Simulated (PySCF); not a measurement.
Gas-phase reaction: 6 SiH2F ⇌ 2 SiF3 + i-Si4H10 + 2 H

Energies from PySCF, thermal terms from the rigid-rotor harmonic-oscillator model, ideal gas at 1 bar. † marks an energy on the PBE0/def2-TZVP geometry and frequencies; other levels use their own. 6-31G* has spherical d functions here. Open shells (unrestricted): SiH2F (multiplicity 2), SiF3 (multiplicity 2), H (multiplicity 2); the rest are closed-shell singlets. B3LYP is the form with VWN-RPA correlation. SiH2F: computed as isolated molecules; such fragments, hydroxides, amides, oligomers or adducts are transient or little studied in the gas. The harmonic model lacks anharmonicity and excited electronic states, which grow with temperature; levels with a mode under 35 cm⁻¹ are left out. Internal rotation in i-Si4H10 is treated as a harmonic vibration of one conformer, which makes the entropy rough.

ΔH° and ΔS° at 298 K: B3LYP/6-31G* -277 kJ, -293 J/K; B3LYP/def2-TZVP† -240 kJ, -295 J/K; BLYP/def2-TZVP† -220 kJ, -295 J/K; HF/6-31G* -245 kJ, -300 J/K.

Question: With the heat capacities included, give log10 K (1 bar) at 600, 800, 1200, 1400, 1800 K from B3LYP/6-31G*, B3LYP/def2-TZVP†, BLYP/def2-TZVP†, HF/6-31G*.

Answer: 
| T (K) | B3LYP/6-31G* | B3LYP/def2-TZVP† | BLYP/def2-TZVP† | HF/6-31G* |
|---|---|---|---|---|
| 600 | 9.4 | 6.1 | 4.3 | 6.2 |
| 800 | 3.9 | 1.3 | 0.0 | 1.4 |
| 1200 | -1.4 | -3.1 | -4.0 | -3.1 |
| 1400 | -2.8 | -4.3 | -5.0 | -4.3 |
| 1800 | -4.5 | -5.7 | -6.3 | -5.8 |
